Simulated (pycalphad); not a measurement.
**Effect of Al content in Cu-Al**

Source of the numbers: pycalphad with the COST 507 light-alloy database (1999); pressure 1 atm. These are 1990s assessments: newer ones move some temperatures and phases. Phase fractions are per mole of atoms. Kinetics are ignored, which matters at the lower temperatures.

One of these alloys has its liquidus at 631 °C, its solidus at 596 °C, and holds ALCU_THETA 0.90, ALCU_ETA 0.10 at 377 °C. Which?
(A) Cu-16.25Al (at.%)
(B) Cu-32.5Al (at.%)
(C) Cu-65Al (at.%)

C, Cu-65Al (at.%). The others: Cu-16.25Al (at.%), liquidus 1048, solidus 1037; Cu-32.5Al (at.%), liquidus 1020, solidus 990

Database names, with the compositions (at.%) that they take in these runs: ALCU_ETA: Cu 50 Al 49; ALCU_THETA: Al 67 Cu 33.
